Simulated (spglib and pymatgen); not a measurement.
This cell was written in a non-standard basis with a shifted origin.

```xyz
10
Lattice="1.2915 10.3839 9.2284 -1.9884 -7.6197 -1.6945 7.8928 11.9537 13.5694" Properties=species:S:1:pos:R:3 pbc="T T T"
Br     0.7867     0.6911     4.9921
Br     2.4349     9.6601    10.3640
Br     1.7572     4.4105     5.8192
Br     6.4278    15.5979    17.2696
Br     4.7962     6.5632    11.7187
Br     5.8140    10.4636    12.5861
Na     3.4371     8.8191    12.9696
Rb     5.4103    11.8076    16.3619
Rb     1.4639     5.8307     9.5772
Tl     7.3835    14.7960    19.7543
```

Problem. Determine the space group and list the independent atoms.

Solution. Cubic, point group m-3m, Pearson symbol cF40; the primitive cell holds 10 atoms. Sites, in one of the equivalent choices of origin:

Space group Fm-3m (No. 225); a = b = c = 11.3917 Å, α = β = γ = 90.00°

```csv
atom,site,symmetry,x,y,z
Rb,8c,-43m,0.2500,0.2500,0.2500
Na,4b,m-3m,0.5000,0.5000,0.5000
Tl,4a,m-3m,0.0000,0.0000,0.0000
Br,24e,4m.m,0.0000,0.0000,0.2441
```

Coordinates from mp-1114011 of the Materials Project (computed, not measured). Worked out with spglib and pymatgen to 0.01 Å.
